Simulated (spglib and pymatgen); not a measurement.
CsAuCl3: tetragonal, a = 7.4650 Å, b = 7.4650 Å, c = 10.9792 Å, α = 90.00°, β = 90.00°, γ = 90.00°.

### Question
Compute d for (-1 1 2) and (1 1 -2) and their interplanar angle.

### Answer
d(-1 1 2) = 3.805 Å, d(1 1 -2) = 3.805 Å, angle between normals 118.7°; both lie in the zone [-2 0 -1].

### Question
Compute d for (1 -1 3) and (301) and their interplanar angle.

### Answer
d(1 -1 3) = 3.008 Å, d(301) = 2.427 Å, angle between normals 54.9°; both lie in the zone [-1 8 3].

### Question
Compute d for (-1 1 0) and (210) and their interplanar angle.

### Answer
d(-1 1 0) = 5.279 Å, d(210) = 3.338 Å, angle between normals 108.4°; both lie in the zone [0 0 -1].

Coordinates from mp-23484 of the Materials Project (computed, not measured). (spglib and pymatgen; tolerance 0.01 Å.)
